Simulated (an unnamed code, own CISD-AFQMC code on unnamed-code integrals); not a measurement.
CHCl, SMILES `[CH]Cl` (singlet; the order of the spin states depends on the level) (charge 0, multiplicity 1). This singlet lies 0.24 eV below the relaxed triplet at the level composite: frozen-core CCSD(T) with HF/cc-pV5Z and the correlation energy extrapolated as X^-3 from cc-pVQZ and cc-pV5Z, plus phaseless AFQMC minus CCSD(T) in cc-pVTZ // PBE0-D3(BJ)/def2-TZVP (unnamed code); other levels give the other order.

Cartesian coordinates (Å):
SMILES: [CH]Cl
```xyz
3

C     -0.2928     0.5263     0.0000
Cl     1.2439    -0.1567     0.0000
H     -0.9511    -0.3696     0.0000
```
Charge 0, multiplicity 1.

Frozen-core correlation energies in cc-pVTZ at a geometry from PBE0-D3(BJ)/def2-TZVP, on an HF energy of -497.85345 Ha (<S^2> = 0.00, restricted and unstable towards unrestricted orbitals). Wave-function levels are from the unnamed code, the walk from an own CISD-AFQMC code on the unnamed code integrals (time step 0.005/Ha, trial state from CCSD amplitudes, largest double 0.08).

```
level    correlation energy (mHa)
-------  ------------------------
MP2                        -326.4
CCSD                       -358.0
CCSD(T)                    -374.5
```

Problem. What correlation energy does phaseless AFQMC give, and where does it lie among these levels?

Solution. -375.3 ± 0.3 mHa (one standard error). AFQMC minus each level: MP2 -48.9 mHa, CCSD -17.3 mHa, CCSD(T) -0.7 mHa.
